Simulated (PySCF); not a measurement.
Gas-phase reaction: 5 F + 2 SiCl = SiCl2F2 + SiF3

Energies from PySCF (xtb for GFN2), thermal terms from the rigid-rotor harmonic-oscillator model, ideal gas at 1 bar. † marks an energy on the PBE0/def2-TZVP geometry and frequencies; other levels use their own. CCSD(T) freezes the core. 6-31G* has spherical d functions here. Open shells (unrestricted): F (multiplicity 2), SiCl (multiplicity 2), SiF3 (multiplicity 2); the rest are closed-shell singlets. GFN2 has no spin-polarisation term. Spin-orbit splitting is ignored; it lowers the true energy and changes the entropy of F, SiCl. B3LYP is the form with VWN-RPA correlation. CCSD(T) isn't extrapolated to the basis-set limit.

```json
[
 {"level": "B3LYP/6-31G*", "ΔH°(298 K), kJ": "-2672"},
 {"level": "B3LYP/def2-TZVP†", "ΔH°(298 K), kJ": "-2715"},
 {"level": "CCSD(T)/def2-TZVPP†", "ΔH°(298 K), kJ": "-2739"},
 {"level": "GFN2-xTB", "ΔH°(298 K), kJ": "-2500"},
 {"level": "HF/6-31G*", "ΔH°(298 K), kJ": "[?]"},
 {"level": "LDA/def2-TZVP†", "ΔH°(298 K), kJ": "[?]"},
 {"level": "ωB97M-V/def2-TZVP†", "ΔH°(298 K), kJ": "[?]"}
]
```

Task: Some entries are withheld; supply them.

Result: 
- HF/6-31G*, ΔH°(298 K), kJ: -2033
- LDA/def2-TZVP†, ΔH°(298 K), kJ: -3230
- ωB97M-V/def2-TZVP†, ΔH°(298 K), kJ: -2782
